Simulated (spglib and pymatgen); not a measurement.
**YMgNi4: one structure**

An unreduced description of a crystal follows.

```
YMgNi4
1.0
   -1.70431     5.49822     3.88110
   10.38065    -6.03070     0.68330
    3.99937    -1.38950    -2.48461
Mg Ni Y
2 8 2
Direct
  0.78190   0.51206   0.31260
  0.28190   0.01206   0.31260
  0.03500   0.88551   0.81880
  0.78190   0.13861   0.31260
  0.52880   0.88551   0.31260
  0.02880   0.38551   0.31260
  0.78190   0.13861   0.80640
  0.53500   0.38551   0.81880
  0.28190   0.63861   0.31260
  0.28190   0.63861   0.80640
  0.28190   0.26206   0.31260
  0.78190   0.76206   0.31260
```

**Question.** Determine the space group and list the independent atoms.

**Answer.** Cubic, point group -43m, Pearson symbol cF24; the primitive cell holds 6 atoms. Sites, in one of the equivalent choices of origin:

Space group F-43m (No. 216); a = b = c = 6.942 Å, α = β = γ = 90.00°

```tsv
atom	site	symmetry	x	y	z
Y	4a	-43m	0.0000	0.0000	0.0000
Mg	4c	-43m	0.2500	0.2500	0.2500
Ni	16e	.3m	0.6235	0.6235	0.6235
```

Coordinates from mp-3433 of the Materials Project (computed, not measured). By spglib and pymatgen, symprec 0.01 Å.
